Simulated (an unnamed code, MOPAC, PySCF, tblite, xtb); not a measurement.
Scan of H₂F, doublet: collinear F-H-H surface. Scanned: F-H distance and H-H distance.

Levels of theory: GFN2-xTB, 300 K electronic temperature (tblite); UHF/def2-TZVP (PySCF); CAM-B3LYP = PySCF with unrestricted CAM-B3LYP/def2-TZVP; PBE0 = unrestricted PBE0/def2-TZVP run with PySCF 2.14.0; UHF/aug-cc-pVTZ (unnamed code); MP2/aug-cc-pVTZ = MP2 on UHF/aug-cc-pVTZ, frozen core (unnamed code); CCSD/aug-cc-pVTZ = CCSD on UHF/aug-cc-pVTZ, frozen core in the unnamed code; CCSD(T)/aug-cc-pVTZ = CCSD(T) on UHF/aug-cc-pVTZ, frozen core (unnamed code); CASSCF(9,6)/cc-pVTZ (unnamed code); MRCISD+Q/cc-pVTZ = FIC MRCISD+Q on CASSCF(9,6)/cc-pVTZ, frozen core (unnamed code); CCSDT/cc-pVDZ = CCSDT on UHF/cc-pVDZ, frozen core in the unnamed code; CCSDT(Q)/cc-pVDZ = CCSDT(Q) on UHF/cc-pVDZ, frozen core (unnamed code); UKS-PBE/aug-cc-pVTZ = unrestricted PBE/aug-cc-pVTZ in the unnamed code; PM7, unrestricted, heats of formation (MOPAC); PM3, unrestricted, heats of formation (MOPAC); GFN1-xTB (xtb); UKS-B3LYP/6-31G* = unrestricted B3LYP/6-31G*, spherical d (PySCF 2.14.0); UHF/STO-3G = unrestricted Hartree-Fock/STO-3G run with PySCF 2.14.0; UHF/3-21G = unrestricted Hartree-Fock/3-21G (PySCF); UKS-B3LYP/6-311+G** = unrestricted B3LYP/6-311+G**, spherical d in PySCF.

Energies in kcal/mol at chosen points (x: F-H distance (Å); y: H-H distance (Å)), relative to x = 0.94, y = 1.91:

```
method               (1.42, 1.63)  (0.94, 1.63)  (1.30, 1.05)  (1.57, 2.15)  (0.78, 0.82)  (1.77, 0.76)  (2.03, 0.89)
-------------------  ------------  ------------  ------------  ------------  ------------  ------------  ------------
GFN2-xTB                     24.9          -1.7          -3.8          50.7          62.4          -1.9           0.1
UHF                          67.3           1.4          39.2          82.1          65.5          15.4          20.3
CAM-B3LYP                    56.6           0.3          26.1          82.7          60.9          27.7          34.4
PBE0                         58.0           0.5          27.7          83.7          61.2          29.2          35.7
UHF/aug-cc-pVTZ              68.0           1.4          40.1          83.3          65.3          16.9          21.9
MP2/aug-cc-pVTZ              79.1           0.9          46.7         110.9          64.7          42.1          48.0
CCSD/aug-cc-pVTZ             61.1           0.8          34.0          85.1          63.2          30.4          35.7
CCSD(T)/aug-cc-pVTZ          59.7           0.7          33.4          83.0          63.3          32.1          37.7
CASSCF(9,6)/cc-pVTZ          58.3           1.6          37.7          75.1          70.0          22.5          24.9
MRCISD+Q/cc-pVTZ             62.1           0.9          35.6          84.4          62.8          30.3          35.3
CCSDT/cc-pVDZ                59.4           1.0          32.6          79.7          65.2          24.7          28.6
CCSDT(Q)/cc-pVDZ             59.2           1.0          32.6          79.3          65.2          24.9          28.8
UKS-PBE/aug-cc-pVTZ          49.8           0.3          22.5          74.1          62.5          31.3          38.4
PM7                          63.8          -0.7          20.0          90.3          35.8           3.2           8.4
PM3                          59.4          -1.6          29.3          86.4          40.7          14.5          29.1
GFN1-xTB                     37.6          -2.1           4.1          64.4          42.5           6.7          14.7
UKS-B3LYP/6-31G*             50.2           0.6          20.5          74.7          63.4          16.9          23.6
UHF/STO-3G                   49.7           1.4           6.0          63.7          86.0         -37.8         -26.7
UHF/3-21G                    49.8           1.8          23.4          62.8          73.3          -3.8           0.3
UKS-B3LYP/6-311+G**          54.1           0.3          24.0          79.4          60.7          25.8          32.8
```
